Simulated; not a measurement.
A geometry optimisation was started from the structure below. [Ga(Me)2(NH3)]+, reference geometry (rough xTB geometry).

```xyz
13

Ga     0.0158     0.4888     0.1356
C      1.5493     1.1440    -1.0338
H      2.4296     0.5229    -0.8574
H      1.7857     2.1825    -0.7943
H      1.2586     1.0760    -2.0848
C     -1.5000     0.6129     1.4883
H     -2.1448    -0.2616     1.3919
H     -2.0827     1.5178     1.3043
H     -1.0931     0.6592     2.5017
N     -0.0439    -1.7052    -0.4380
H     -0.6670    -1.8763    -1.2303
H     -0.3802    -2.2950     0.3264
H      0.8726    -2.0661    -0.7097
```
Charge +1, spin multiplicity 1.

### Question
What does the optimisation end at, by B3LYP (VWN5)/def2-TZVP, restricted?

### Answer
After 17 energy evaluations the energy has fallen by 16.32 kJ/mol and the intended bonds are there, in a shape that is planar with angles of 105°, 105° and 150°. The end point (C1): minimum.

Final distances Ga1–C2 1.946 Å, Ga1–C6 1.946 Å, Ga1–N10 2.145 Å; angles at Ga1 105, 105, 150°.

Bonds are judged by distance (1.2 times the sum of covalent radii, 1.32 for bridging hydrogen, 1.5 where pieces are held stiffly; atoms across a flat four-ring of two O, N, S or halogen bridges, and doubly bridged s-block atoms, are not joined).
